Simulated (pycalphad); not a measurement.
Computed with pycalphad from the COST 507 light-alloy database (1999), at 1 atm. The data set is of 1999 and partly superseded. Amounts are mole fractions of atoms.

Alloy Al-17.6Zn (at.%). At 577 °C the liquid holds 25.2 and the fcc solid 9.95 at.% Zn; the final invariant liquid holds 88.3 at.%.

Question: Use the Scheil equation x_L = x₀ f_L^(k−1) with a constant partition coefficient to estimate the liquid left at the invariant point, and compare with a stepwise Scheil-Gulliver run on the full database.

Answer: k = 0.40, so f_L = (88.3/17.6)^(1/(k − 1)) ≈ 0.069. The stepwise run (steps of 2 K), in which k changes along the path, leaves 0.052 at 381 °C.
